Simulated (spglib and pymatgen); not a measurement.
A powder of Hf₆Al₁₆Co₇ is cubic.

Simulated powder pattern, Cu Kα1, λ = 1.54056 Å (kinematic, ideal powder, no thermal factors, no anomalous dispersion; the 18 strongest lines at most, above 1 %, up to 2θ = 90°):

```
2θ (°)  I/Imax (%)
------  ----------
12.77           33
14.76           24
25.71           15
29.77           41
32.51           48
36.68           44
38.99          100
42.61           55
45.33           24
54.60           19
55.18          9.7
59.12           19
63.43           18
66.04           33
67.59           14
72.12           17
79.44           19
83.26           13
```

Task: Assign Miller indices and find the cell.

Result: With 1/d² = (h² + k² + l²)/a², the values of sin²θ stand in the ratios 3 : 4 : 12 : 16 : 19 : 24 : 27 : 32 : 36 : 51 : 52 : 59 : 67 : 72 : 75 : 84 : 99 : 107. Centring F, a = b = c = 11.9938 Å, α = β = γ = 90.00°. Lines: 12.77° (111), 14.76° (200), 25.71° (222), 29.77° (400), 32.51° (331), 36.68° (422), 38.99° (333)+(511), 42.61° (440), 45.33° (600)+(442), 54.60° (551)+(711), 55.18° (640), 59.12° (731)+(553), 63.43° (733), 66.04° (822)+(660), 67.59° (555)+(751), 72.12° (842), 79.44° (933)+(755), 83.26° (773)+(951). The structure behind the pattern has space group Fm-3m (No. 225); the lines alone need not fix it.

Structure: Materials Project mp-1193847, relaxed with DFT. (spglib and pymatgen; tolerance 0.01 Å.)
